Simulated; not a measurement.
C₃H₄O₂, SMILES O=C/C=C\O.

The structure is a stationary point at ωB97X-D3(BJ)/def2-SVP. The values are those of a single conformer.

Two levels are set side by side: PBE/def2-SVPD and PBE0/def2-SVPD. Energy differences of separate SCF runs at the same geometry; the states with an electron removed or added have multiplicity 2 and 2. Differences are taken from unrounded values.

```csv
quantity,PBE0
vertical ionisation energy (eV),9.77
vertical singlet–triplet gap (eV),3.18
```

Problem. What does PBE give, and how far is it from PBE0? (Estimate from the structure and the level; the computed values follow.)

Solution. 
| quantity | PBE | PBE minus PBE0 |
|---|---|---|
| vertical ionisation energy (eV) | 9.71 | -0.06 |
| vertical singlet–triplet gap (eV) | 3.22 | 0.04 |

On these quantities the two levels nearly agree.
